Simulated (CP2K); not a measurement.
CP2K 2026.2, DFT, PBE, Gaussian and plane waves, DZVP-MOLOPT bases, GTH-PBE potentials: cubic fluorite HfO2, atoms displaced (Hf32O64), 96 atoms. Basis and mesh were picked for this test and aren't claimed converged.

| Item | Value |
|---|---|
| cell | 10.16, 10.16, 10.16 Å; 90, 90, 90° |
| distance to the nearest atom | 2.09 to 2.20 Å |
| SCF method | orbital transformation (no DIAGONALIZATION or MIXING section) |
| task | scf |
| basis | Hf=DZVP-MOLOPT-SR-GTH-q12 O=DZVP-MOLOPT-SR-GTH-q6 |
| GLOBAL/RUN_TYPE | ENERGY_FORCE |
| GLOBAL/PRINT_LEVEL | LOW |
| QS/METHOD | GPW |
| QS/EPS_DEFAULT | 1e-12 |
| MGRID/CUTOFF | 400 Ry |
| MGRID/REL_CUTOFF | 50 Ry |
| SCF/SCF_GUESS | ATOMIC |
| SCF/EPS_SCF | 1e-06 |
| SCF/OUTER_SCF/EPS_SCF | 1e-06 |
| GLOBAL/PREFERRED_DIAG_LIBRARY | ELPA (default) |
| SCF/OT/ALGORITHM | STRICT (default) |
| SCF/OT/N_HISTORY_VEC | 7 (default) |
| MGRID/NGRIDS | 4 (default) |
| basis functions | 1664 |

Settings of this run: SCF/MAX_SCF = 25, SCF/OT/MINIMIZER = DIIS, SCF/OT/PRECONDITIONER = FULL_S_INVERSE, SCF/OUTER_SCF/MAX_SCF = 12; 48 ranks.

| step | method | convergence | change of energy (Ha) |
|---|---|---|---|
| 1 | OT DIIS | 0.02488893 | -2.55E+03 |
| 2 | OT DIIS | 0.03945663 | -2.15E+01 |
| 3 | OT DIIS | 0.04345139 | -2.73E+00 |
| 4 | OT DIIS | 0.01765820 | -1.56E+01 |
| 5 | OT DIIS | 0.01735868 | -3.60E+00 |
| 6 | OT DIIS | 0.01614204 | -2.94E+00 |
| 7 | OT DIIS | 0.00916639 | -3.18E+00 |
| 8 | OT DIIS | 0.00897043 | -2.01E+00 |
| 9 | OT DIIS | 0.00627041 | -1.35E+00 |
| 10 | OT DIIS | 0.00623417 | -1.32E+00 |
| 11 | OT DIIS | 0.00529399 | -1.06E+00 |
| 12 | OT DIIS | 0.00539421 | -1.02E+00 |
| 13 | OT DIIS | 0.00515956 | -7.87E-01 |
| 14 | OT DIIS | 0.00532287 | -5.34E-01 |
| … | … | … | … |
| 3 | OT DIIS | 0.00061952 | -2.05E-01 |
| 4 | OT DIIS | 0.00051021 | -6.79E-03 |
| 5 | OT DIIS | 0.00065855 | -1.43E-02 |
| 6 | OT DIIS | 0.00080515 | -4.96E-02 |
| 7 | OT DIIS | 0.00050909 | -2.45E-02 |
| 8 | OT DIIS | 0.00031106 | -2.87E-03 |
| 9 | OT DIIS | 0.00037604 | 1.81E-03 |
| 10 | OT DIIS | 0.00023952 | -2.79E-03 |
| … | … | … | … |
| 22 | OT DIIS | 0.00000197 | -5.27E-08 |
| 23 | OT DIIS | 0.00000247 | -2.73E-08 |
| 24 | OT DIIS | 0.00000176 | -4.75E-08 |
| 25 | OT DIIS | 0.00000111 | -7.99E-08 |
| 1 | OT DIIS | 0.00000219 | -2.32E-08 |
| 2 | OT DIIS | 0.00001360 | 1.06E-06 |
| 3 | OT DIIS | 0.00000155 | -1.12E-06 |
| 4 | OT DIIS | 0.00000083 | -2.48E-08 |

It converged after 104 SCF steps (line-search steps included).

### Question
Which change of one setting makes this cycle converge in far fewer steps?

### Answer
One answer among several that fit: SCF/OT/PRECONDITIONER = FULL_SINGLE_INVERSE (42 SCF steps (line-search steps included)), all else kept; it takes 16 s against 35 s on an otherwise empty node (AMD EPYC (Zen 5)). The other changes of this size gave: SCF/OT/PRECONDITIONER = FULL_KINETIC (56); SCF/OT/PRECONDITIONER = FULL_SINGLE (63). The change moves the result by: energy under 0.001 meV/atom, forces (largest component) 0.42 meV/Å.
